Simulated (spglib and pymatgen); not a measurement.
An unreduced description of a crystal follows.

```xyz
9
Lattice="-7.7747 0.0000 3.7546 -11.6621 6.7331 3.7546 -3.8874 -6.7331 0.0000" Properties=species:S:1:pos:R:3 pbc="T T T"
Ho    -7.8301     1.3741     2.9428
Ho   -12.5190    -1.3330     2.9428
Ho   -19.4922     2.6930     6.6974
Pd    -5.5057    -3.5774     1.0655
Pd    -9.3930    -1.3330     2.9428
Pd   -13.2804     0.9114     4.8201
Tl   -14.3241     3.5925     4.8201
Tl   -15.0805    -1.3330     4.8201
Tl    -2.6620     0.4746     1.0655
```

Task: Determine the space group and list the independent atoms.

Result: Hexagonal, point group -6m2, Pearson symbol hP9; the primitive cell holds 9 atoms. Sites, in one of the equivalent choices of origin:

Space group P-62m (No. 189); a = b = 7.775 Å, c = 3.755 Å, α = β = 90.00°, γ = 120.00°

```csv
atom,site,symmetry,x,y,z
Ho,3g,m2m,0.4021,0.4021,0.5000
Tl,3f,m2m,0.0000,0.2685,0.0000
Pd,2c,-6..,0.3333,0.6667,0.0000
Pd,1b,-62m,0.0000,0.0000,0.5000
```

Structure: Materials Project mp-30732, relaxed with DFT. (spglib and pymatgen; tolerance 0.01 Å.)
